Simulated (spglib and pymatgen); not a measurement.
```cif
data_Ga2Ni2S14Sm6
_chemical_formula_sum 'Sm6 Ga2 Ni2 S14'
_space_group_name_H-M_alt 'P63'
_space_group_IT_number 173
_space_group_name_Hall 'P 6c'
_cell_length_a 9.74867
_cell_length_b 9.74867
_cell_length_c 6.18648
_cell_angle_alpha 90.000
_cell_angle_beta 90.000
_cell_angle_gamma 120.000
loop_
_atom_site_label
_atom_site_type_symbol
_atom_site_symmetry_multiplicity
_atom_site_Wyckoff_symbol
_atom_site_fract_x
_atom_site_fract_y
_atom_site_fract_z
_atom_site_occupancy
Sm1 Sm 6 c 0.15452 0.37421 0.32148 1
Ga1 Ga 2 b 0.66667 0.33333 0.39511 1
Ni1 Ni 2 a 0.00000 0.00000 0.00592 1
S1 S 6 c 0.08802 0.56749 0.04853 1
S2 S 2 b 0.66667 0.33333 0.03043 1
S3 S 6 c 0.22823 0.13158 0.24095 1
```

Question: Which lines does a powder of this crystal give with Mo Kα radiation (λ = 0.71073 Å)?

Answer: Simulated powder pattern, Mo Kα, λ = 0.71073 Å (kinematic, ideal powder, no thermal factors, no anomalous dispersion; the 30 strongest lines at most, above 1 %, up to 2θ = 45°):

```json
[
 {"2θ (°)": "8.17", "d (Å)": "4.990", "I/Imax (%)": "20", "hkl": "(1 0 -1 1)"},
 {"2θ (°)": "9.66", "d (Å)": "4.221", "I/Imax (%)": "12", "hkl": "(2 0 -2 0)"},
 {"2θ (°)": "10.65", "d (Å)": "3.829", "I/Imax (%)": "13", "hkl": "(1 1 -2 1)"},
 {"2θ (°)": "11.70", "d (Å)": "3.487", "I/Imax (%)": "100", "hkl": "(2 0 -2 1)"},
 {"2θ (°)": "12.79", "d (Å)": "3.191", "I/Imax (%)": "20", "hkl": "(1 2 -3 0)+(2 1 -3 0)"},
 {"2θ (°)": "13.19", "d (Å)": "3.093", "I/Imax (%)": "15", "hkl": "(0002)"},
 {"2θ (°)": "14.40", "d (Å)": "2.836", "I/Imax (%)": "8.0", "hkl": "(2 1 -3 1)+(1 2 -3 1)"},
 {"2θ (°)": "15.64", "d (Å)": "2.612", "I/Imax (%)": "16", "hkl": "(1 1 -2 2)"},
 {"2θ (°)": "15.95", "d (Å)": "2.562", "I/Imax (%)": "31", "hkl": "(3 0 -3 1)"},
 {"2θ (°)": "16.38", "d (Å)": "2.495", "I/Imax (%)": "39", "hkl": "(2 0 -2 2)"},
 {"2θ (°)": "16.77", "d (Å)": "2.437", "I/Imax (%)": "42", "hkl": "(2 2 -4 0)"},
 {"2θ (°)": "17.46", "d (Å)": "2.342", "I/Imax (%)": "9.4", "hkl": "(1 3 -4 0)+(3 1 -4 0)"},
 {"2θ (°)": "18.41", "d (Å)": "2.221", "I/Imax (%)": "21", "hkl": "(1 2 -3 2)+(2 1 -3 2)"},
 {"2θ (°)": "18.68", "d (Å)": "2.190", "I/Imax (%)": "18", "hkl": "(3 1 -4 1)+(1 3 -4 1)"},
 {"2θ (°)": "19.66", "d (Å)": "2.082", "I/Imax (%)": "8.8", "hkl": "(3 0 -3 2)"},
 {"2θ (°)": "20.49", "d (Å)": "1.998", "I/Imax (%)": "16", "hkl": "(4 0 -4 1)"},
 {"2θ (°)": "21.40", "d (Å)": "1.914", "I/Imax (%)": "14", "hkl": "(2 2 -4 2)"},
 {"2θ (°)": "21.95", "d (Å)": "1.867", "I/Imax (%)": "9.2", "hkl": "(3 1 -4 2)+(1 3 -4 2)"},
 {"2θ (°)": "22.11", "d (Å)": "1.853", "I/Imax (%)": "25", "hkl": "(2 0 -2 3)"},
 {"2θ (°)": "22.17", "d (Å)": "1.848", "I/Imax (%)": "12", "hkl": "(3 2 -5 1)+(2 3 -5 1)"},
 {"2θ (°)": "23.22", "d (Å)": "1.766", "I/Imax (%)": "19", "hkl": "(1 4 -5 1)+(4 1 -5 1)"},
 {"2θ (°)": "23.52", "d (Å)": "1.743", "I/Imax (%)": "6.9", "hkl": "(4 0 -4 2)"},
 {"2θ (°)": "26.55", "d (Å)": "1.548", "I/Imax (%)": "8.3", "hkl": "(3 1 -4 3)+(1 3 -4 3)"},
 {"2θ (°)": "26.60", "d (Å)": "1.545", "I/Imax (%)": "8.0", "hkl": "(2 4 -6 1)+(4 2 -6 1)"},
 {"2θ (°)": "29.16", "d (Å)": "1.412", "I/Imax (%)": "7.7", "hkl": "(3 2 -5 3)+(2 3 -5 3)"},
 {"2θ (°)": "29.67", "d (Å)": "1.388", "I/Imax (%)": "7.5", "hkl": "(3 4 -7 0)+(4 3 -7 0)"},
 {"2θ (°)": "29.98", "d (Å)": "1.374", "I/Imax (%)": "7.9", "hkl": "(1 4 -5 3)+(4 1 -5 3)"},
 {"2θ (°)": "30.26", "d (Å)": "1.362", "I/Imax (%)": "9.8", "hkl": "(5 1 -6 2)+(1 5 -6 2)"},
 {"2θ (°)": "32.60", "d (Å)": "1.266", "I/Imax (%)": "10", "hkl": "(3 4 -7 2)+(4 3 -7 2)"},
 {"2θ (°)": "32.75", "d (Å)": "1.260", "I/Imax (%)": "11", "hkl": "(6 1 -7 1)+(1 6 -7 1)"}
]
```

The structure is the DFT-relaxed one (GGA, GGA+U or r2SCAN) of Materials Project entry mp-1192232. Worked out with spglib and pymatgen to 0.01 Å.
